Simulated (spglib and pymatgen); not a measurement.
```cif
data_Ba4Nd2O12Ta2
_chemical_formula_sum 'Ba4 Nd2 Ta2 O12'
_space_group_name_H-M_alt 'C2/m'
_space_group_IT_number 12
_space_group_name_Hall '-C 2y'
_cell_length_a 10.57580
_cell_length_b 6.11298
_cell_length_c 6.15762
_cell_angle_alpha 90.000
_cell_angle_beta 125.325
_cell_angle_gamma 90.000
loop_
_space_group_symop_operation_xyz
  'x, y, z'
  '-x, -y, -z'
  '-x, y, -z'
  'x, -y, z'
  'x+1/2, y+1/2, z'
  '-x+1/2, -y+1/2, -z'
  '-x+1/2, y+1/2, -z'
  'x+1/2, -y+1/2, z'
loop_
_atom_site_label
_atom_site_type_symbol
_atom_site_symmetry_multiplicity
_atom_site_Wyckoff_symbol
_atom_site_fract_x
_atom_site_fract_y
_atom_site_fract_z
_atom_site_occupancy
Ba1 Ba 4 i 0.24882 0.00000 0.74497 1
Nd1 Nd 2 a 0.00000 0.00000 0.00000 1
Ta1 Ta 2 d 0.00000 0.50000 0.50000 1
O1 O 8 j 0.03142 0.26777 0.30278 1
O2 O 4 i 0.27034 0.00000 0.21095 1
```

Task: Treat the ions as point charges Ba +2, Nd +3, Ta +5, O -2: what are the Madelung potentials and the lattice sum per formula unit?

Result: Ewald energy -344.02 eV per Ba2NdTaO6 (-33193 kJ/mol). Potentials: Ba (4i) -18.26 V, Nd (2a) -30.58 V, Ta (2d) -51.70 V, O (8j) 22.08 V, O (4i) 22.02 V (zero of potential: the cell average). This is the point-charge term alone, without repulsion, polarisation or covalency.

Structure: Materials Project mp-1205600, relaxed with DFT. By spglib and pymatgen, symprec 0.01 Å.
